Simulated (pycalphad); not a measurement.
**Phase fractions of Al-1.9Cu (at.%)**

CALPHAD calculation (pycalphad, COST 507 light-alloy database (1999)), 1 atm. The database dates from 1999; later assessments differ in places, in temperatures and in the compounds included. Amounts are mole fractions of atoms. Diffusion is slow at the low end, where real alloys seldom reach equilibrium.

```
T (°C)  LIQUID  FCC_A1  ALCU_THETA
------  ------  ------  ----------
652      1.000       -           -
627      0.266   0.734           -
602      0.100   0.900           -
577      0.025   0.975           -
552          -   1.000           -
527          -   1.000           -
502          -   0.992       0.008
477          -   0.981       0.019
452          -   0.973       0.027
427          -   0.966       0.034
402          -   0.961       0.039
377          -   0.957       0.043
352          -   0.953       0.047
327          -   0.951       0.049
302          -   0.949       0.051
277          -   0.947       0.053
252          -   0.946       0.054
227          -   0.945       0.055
202          -   0.944       0.056
177          -   0.944       0.056
152          -   0.943       0.057
127          -   0.943       0.057
```

Database names, with the compositions (at.%) that they take in these runs: ALCU_THETA: Al 67 Cu 32. FCC_A1 is fcc.
